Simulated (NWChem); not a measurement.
```csv
,SMILES,formula,geometry optimised at
A,[Cd]([I])[F],CdIF,PBE0/def2-SVP
B,[Cl][Al]([I])[CH3],CH3AlClI,PBE0/def2-SVP
C,[O+]#[C-]->[Ag][OH],CHAgO2,PBE0/def2-SVP
D,[F][Ge]([NH2])([OH])[OH],GeNH4O2F,PBE0/def2-SVP
```

Rank by dipole moment, lowest first, as NWChem gives it at MPW1K/def2-SVP; def2 core potentials past Kr. Flexible species stand in one conformer each, which need not be the lowest.

A (0.99 D), D (1.68 D), B (2.06 D), C (4.40 D)
